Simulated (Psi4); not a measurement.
HBN, charge +1, singlet, at a GFN2-xTB geometry (a state made from the parent by changing its charge); Psi4 with HF/def2-SVP.

Input for Psi4:
```
memory 2 GB

molecule {
1 1
  B    -0.00000000   -0.00000000   -0.83000419
  N     0.00000000    0.00000000    0.39090477
  H     0.00000000    0.00000000    1.41368758
}

set basis def2-svp
set scf_type out_of_core

energy('scf')
print_variables()
```

### Question
Predict the main parts of the log of this Psi4 run.

### Answer

```
   => Loading Basis Set <=

    Name: DEF2-SVP
    Role: ORBITAL
    Keyword: BASIS

         ---------------------------------------------------------
                                   SCF
               by Justin Turney, Rob Parrish, Andy Simmonett
                          and Daniel G. A. Smith
                              RHF Reference
         ---------------------------------------------------------

  ==> Geometry <==

    Molecular point group: c2v
    Full point group: C_inf_v

    Geometry (in Angstrom), charge = 1, multiplicity = 1:

       Center              X                  Y                   Z               Mass
    ------------   -----------------  -----------------  -----------------  -----------------
         B            0.000000000000     0.000000000000    -0.743949853540    11.009305360000
         N            0.000000000000     0.000000000000     0.476959106460    14.003074004430
         H            0.000000000000     0.000000000000     1.499741916460     1.007825032230

  Running in c2v symmetry.

  Rotational constants: A = ************  B =      1.46009  C =      1.46009 [cm^-1]
  Rotational constants: A = ************  B =  43772.39328  C =  43772.39328 [MHz]
  Nuclear repulsion =   19.970993951361958

  Charge       = 1
  Multiplicity = 1
  Electrons    = 12
  Nalpha       = 6
  Nbeta        = 6

  ==> Algorithm <==

  SCF Algorithm Type is OUT_OF_CORE.
  DIIS enabled.
  MOM disabled.
  Fractional occupation disabled.
  Guess Type is SAD.
  Energy threshold   = 1.00e-06
  Density threshold  = 1.00e-06
  Integral threshold = 1.00e-12

  ==> Primary Basis <==

  Basis Set: DEF2-SVP
    Blend: DEF2-SVP
    Number of shells: 15
    Number of basis functions: 33
    Number of Cartesian functions: 35
    Spherical Harmonics?: true
    Max angular momentum: 2

  ==> Integral Setup <==

  ==> DiskJK: Disk-Based J/K Matrices <==

    J tasked:                  Yes
    K tasked:                  Yes
    wK tasked:                  No
    Schwarz Cutoff:          1E-12

  Minimum eigenvalue in the overlap matrix is 1.5907190267E-02.
  Reciprocal condition number of the overlap matrix is 3.9685453944E-03.
    Using symmetric orthogonalization.

  ==> Pre-Iterations <==

  SCF Guess: Superposition of Atomic Densities via on-the-fly atomic UHF (no occupation information).

   -------------------------
    Irrep   Nso     Nmo
   -------------------------
     A1        17      17
     A2         2       2
     B1         7       7
     B2         7       7
   -------------------------
    Total      33      33
   -------------------------

  ==> Iterations <==

                        Total Energy        Delta E     RMS |[F,P]|

   @RHF iter SAD:   -78.72912355457967   -7.87291e+01   0.00000e+00
   @RHF iter   1:   -79.00577865832247   -2.76655e-01   2.64127e-02 DIIS/ADIIS
   @RHF iter   2:   -79.05234295756503   -4.65643e-02   2.45015e-02 DIIS/ADIIS
   @RHF iter   3:   -79.15914658741403   -1.06804e-01   1.65234e-03 DIIS/ADIIS
   @RHF iter   4:   -79.16014336810137   -9.96781e-04   4.56013e-04 DIIS/ADIIS
   @RHF iter   5:   -79.16020387674720   -6.05086e-05   9.33811e-05 DIIS
   @RHF iter   6:   -79.16020772863712   -3.85189e-06   2.64233e-05 DIIS
   @RHF iter   7:   -79.16020815424535   -4.25608e-07   4.67867e-06 DIIS
   @RHF iter   8:   -79.16020816924376   -1.49984e-08   9.31421e-07 DIIS
  Energy and wave function converged.

  ==> Post-Iterations <==

    Orbital Energies [Eh]
    ---------------------

    Doubly Occupied:

       1A1   -15.876388     2A1    -8.085182     3A1    -1.406817
       4A1    -1.030713     1B2    -0.743425     1B1    -0.743425

    Virtual:

       5A1    -0.384954     2B2    -0.112625     2B1    -0.112625
       6A1    -0.004285     7A1     0.044180     8A1     0.085034
       3B2     0.176187     3B1     0.176187     9A1     0.404553
      10A1     0.721177     4B1     0.777607     4B2     0.777607
      11A1     0.850239     1A2     0.906863    12A1     0.906863
       5B2     1.016995     5B1     1.016995    13A1     1.240617
       6B1     1.618100     6B2     1.618100    14A1     1.750341
       2A2     2.251671    15A1     2.251671    16A1     2.372253
       7B1     2.863234     7B2     2.863234    17A1     3.679737

    Final Occupation by Irrep:
             A1    A2    B1    B2
    DOCC [     4,    0,    1,    1 ]
    NA   [     4,    0,    1,    1 ]
    NB   [     4,    0,    1,    1 ]

  @RHF Final Energy:   -79.16020816924376

   => Energetics <=

    Nuclear Repulsion Energy =             19.9709939513619581
    One-Electron Energy =                -142.4905280041813569
    Two-Electron Energy =                  43.3593258835756359
    Total Energy =                        -79.1602081692437594

Computation Completed

Properties will be evaluated at   0.000000,   0.000000,   0.000000 [a0]

Properties computed using the SCF density matrix

 Multipole Moments:

 ------------------------------------------------------------------------------------
     Multipole            Electronic (a.u.)      Nuclear  (a.u.)        Total (a.u.)
 ------------------------------------------------------------------------------------

 L = 1.  Multiply by 2.5417464519 to convert [e a0] to [Debye]
 Dipole X            :          0.0000000            0.0000000            0.0000000
 Dipole Y            :          0.0000000            0.0000000            0.0000000
 Dipole Z            :         -3.4950110            2.1140487           -1.3809623
 Magnitude           :                                                    1.3809623

 ------------------------------------------------------------------------------------

  Variable Map:
  ----------------------------------------------------------------------------
  "CURRENT ENERGY"           =>     -79.160208169244
  "CURRENT REFERENCE ENERGY" =>     -79.160208169244
  "DD SOLVATION ENERGY"      =>       0.000000000000
  "HF KINETIC ENERGY"        =>      78.591918293924
  "HF POTENTIAL ENERGY"      =>    -157.752126463168
  "HF TOTAL ENERGY"          =>     -79.160208169244
  "HF VIRIAL RATIO"          =>       2.007230894571
  "NUCLEAR REPULSION ENERGY" =>      19.970993951362
  "ONE-ELECTRON ENERGY"      =>    -142.490528004181
  "PCM POLARIZATION ENERGY"  =>       0.000000000000
  "PE ENERGY"                =>       0.000000000000
  "SCF ITERATION ENERGY"     =>     -79.160208169244
  "SCF ITERATIONS"           =>       8.000000000000
  "SCF TOTAL ENERGY"         =>     -79.160208169244
  "TWO-ELECTRON ENERGY"      =>      43.359325883576

  Array Variable Map:
  ----------------------------------------------------------------------------
  "CURRENT DIPOLE"           =>       0.000000000000 ... -1.380962344240 1 by 3
  "SCF DIPOLE"               =>       0.000000000000 ... -1.380962344240 1 by 3
  "SCF TOTAL ENERGIES"       =>     -78.729123554580 ... -79.160208169244 1 by 9
```
